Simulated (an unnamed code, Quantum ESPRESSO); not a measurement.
**Ru1-xCox: cell size against composition**

Does the cell follow a straight line between the end members?

Calculated with Quantum ESPRESSO 7.5, PBEsol, GBRV 1.5 ultrasoft potentials, cutoff 680 eV, Fermi–Dirac smearing 0.05 eV, k-mesh 8×8×9, ferromagnetic start, no spin-orbit coupling (cells without Co or Ni carry no spin) in one row; meshes follow the cell at fixed spacing.

The series also meant to hold 0.125, 0.25, 0.375 and 0.625 (share of Co on the Ru sites); those runs didn't finish, missed their thresholds or give no value for this table.

Each composition is one ordered cell of the hcp structure with 8 sites to fill (x is the share of Co on the Ru sites), chosen so that its near-neighbour pairs are as close to random as the cell allows, with cell and atoms relaxed. The cell at x = 0.5: a = 5.1753 Å, b = 5.1753 Å, c = 4.0903 Å, α = 90.00°, β = 90.00°, γ = 120.57°.

```csv
atom,x,y,z
Ru,0.3238,0.6623,0.2500
Ru,0.6623,0.3238,0.7500
Ru,0.6690,0.8409,0.7500
Ru,0.8409,0.6690,0.2500
Co,0.1661,0.3262,0.7500
Co,0.3262,0.1661,0.2500
Co,0.1693,0.8424,0.7500
Co,0.8424,0.1693,0.2500
```

| x | formula | space group | volume for each atom (Å³) |
| --- | --- | --- | --- |
| 0 | Ru | P6_3/mmc | 13.300 |
| 0.5 | CoRu | Ama2 | 11.791 |
| 0.875 | Co7Ru | P-6m2 | 10.730 |
| 1 | Co | P6_3/mmc | 10.331 |

**Question.** Fit the trend and give the value at x = 0.75, a row left out above.

The law is y = (1 − x) y0 + x y1 − b x(1 − x). With w = x(1 − x) and δ the distance of each inner row from the straight line, b = −Σδw/Σw².

```
    x       w       δ
  0.5  0.2500  −0.024
0.875  0.1094   0.028
```

Σδw = −0.003076 and Σw² = 0.07446, so b = 0.041 Å³. At x = 0.75 the law gives 11.066 Å³. The run itself gives 11.079 Å³, so the estimate misses by 0.013 Å³; the fitted rows themselves lie up to 0.032 Å³ off the law.

At x = 0.5 the bowing term is 0.09 % of the value there, against 22.3 % between the ends, so the straight line can't be judged by b, since the rows scatter more than the term itself.

One small ordered cell stands for each composition, so a random alloy may differ.

The same fit over all rows at other levels or in other programs gives b = 0.068 Å³ with PBEsol (unnamed code).

Measured cost of this study's runs, whether or not they are used above (cell relaxation, 8 atoms), on shared hosts:

| program | level | formula | k-mesh | cutoff | hardware | wall time |
| --- | --- | --- | --- | --- | --- | --- |
| unnamed code | PBEsol | Ru | 8×8×8 | 600 eV | 4 threads of Arm Neoverse V1 | 41 s |
| unnamed code | PBEsol, spin-polarised | CoRu7 | 8×8×8 | 600 eV | 4 threads of Arm Neoverse V1 | 4.9 min |
| unnamed code | PBEsol, spin-polarised | CoRu3 | 8×8×8 | 600 eV | 4 threads of AMD EPYC 7B13 (Zen 3) | 6.1 min |
| unnamed code | PBEsol, spin-polarised | Co3Ru5 | 8×8×8 | 600 eV | 4 threads of Arm Neoverse V2 | 11 min |
| unnamed code | PBEsol, spin-polarised | CoRu | 8×8×8 | 600 eV | 4 threads of Arm Neoverse N1 | 22 min |
| unnamed code | PBEsol, spin-polarised | Co5Ru3 | 8×8×9 | 600 eV | 4 threads of Arm Neoverse V1 | 13 min |
| unnamed code | PBEsol, spin-polarised | Co3Ru | 8×8×9 | 600 eV | 4 threads of Arm Neoverse V2 | 5.9 min |
| unnamed code | PBEsol, spin-polarised | Co7Ru | 8×8×9 | 600 eV | 4 threads of Arm Neoverse V1 | 6.8 min |
| unnamed code | PBEsol, spin-polarised | Co | 8×8×9 | 600 eV | 4 threads of Intel Xeon 6975P-C (Granite Rapids) | 69 s |

[Logs are printed without paths, hosts, clocks, repeated set-up lines and the standing remarks that a program may print on its own settings, such as how far it seeks lower states.]
